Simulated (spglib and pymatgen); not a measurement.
# Ca₂Nb₂O₇ structure problem

Data:

```xyz
22
Lattice="0.0000 5.2917 5.2917 5.2917 0.0000 5.2917 5.2917 5.2917 0.0000" Properties=species:S:1:pos:R:3 pbc="T T T"
Ca     3.9688     1.3229     3.9688
Ca     1.3229     1.3229     1.3229
Ca     1.3229     3.9688     3.9688
Ca     3.9688     3.9688     1.3229
Nb     3.9688     6.6146     3.9688
Nb     6.6146     6.6146     6.6146
Nb     6.6146     3.9688     3.9688
Nb     3.9688     3.9688     6.6146
O      0.0000     0.0000     0.0000
O      2.6459     2.6459     2.6459
O      5.2917     5.2917     3.2533
O      7.9376     7.9376     5.8992
O      5.2917     5.2917     7.3301
O      7.9376     7.9376     9.9759
O      3.2533     5.2917     5.2917
O      5.8992     7.9376     7.9376
O      7.3301     5.2917     5.2917
O      9.9759     7.9376     7.9376
O      5.2917     3.2533     5.2917
O      7.9376     5.8992     7.9376
O      5.2917     7.3301     5.2917
O      7.9376     9.9759     7.9376
```

Task: Find the space group, the conventional cell and the occupied Wyckoff positions.

Result: Cubic, point group m-3m, Pearson symbol cF88; the primitive cell holds 22 atoms. Sites, in one of the equivalent choices of origin:

Space group Fd-3m, origin choice 1 (No. 227); a = 10.5834 Å, b = 10.5834 Å, c = 10.5834 Å, α = 90.00°, β = 90.00°, γ = 90.00°

```json
[
 {"atom": "Ca", "site": "16d", "symmetry": ".-3m", "x": "0.6250", "y": "0.6250", "z": "0.6250"},
 {"atom": "Nb", "site": "16c", "symmetry": ".-3m", "x": "0.1250", "y": "0.1250", "z": "0.1250"},
 {"atom": "O", "site": "8b", "symmetry": "-43m", "x": "0.5000", "y": "0.5000", "z": "0.5000"},
 {"atom": "O", "site": "48f", "symmetry": "2.mm", "x": "0.0000", "y": "0.0000", "z": "0.1926"}
]
```

Coordinates from mp-4155 of the Materials Project (computed, not measured). Worked out with spglib and pymatgen to 0.01 Å.
